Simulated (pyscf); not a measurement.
Thermochemistry of product channels of HO–GaH₂ + H₂C=CH₂ on the singlet surface, in kcal/mol, from ωB97M-D3(BJ)/def2-TZVP energies (ideal gas, 1 atm, RRHO with modes under 100 cm⁻¹ raised to 100, one conformer, R ln 2 for chiral ones without a mode under 150 cm⁻¹). Single points on ωB97X-D3(BJ)/def2-SVP structures (PySCF, gas phase).

```csv
products,ΔE,ΔH(298 K),ΔG(298 K),ΔG(600 K)
H₃C–CH₂–GaH–OH,___,-26.5,-16.1,-5.7
HO–Ga [singlet] + H₃C–CH₃,___,-32.0,-31.5,-30.8
```

Task: Some entries are withheld; supply them.

Result: 
- H₃C–CH₂–GaH–OH, ΔE: -30.5
- HO–Ga [singlet] + H₃C–CH₃, ΔE: -37.0

The channel to H₃C–CH₂–GaH–OH turns unfavourable between 298 and 1200 K (ΔG from -16.1 kcal/mol to +14.0 kcal/mol).

These are energies of the channels, which say nothing of barriers. Elements up to Kr have no core potential and no relativistic terms here.
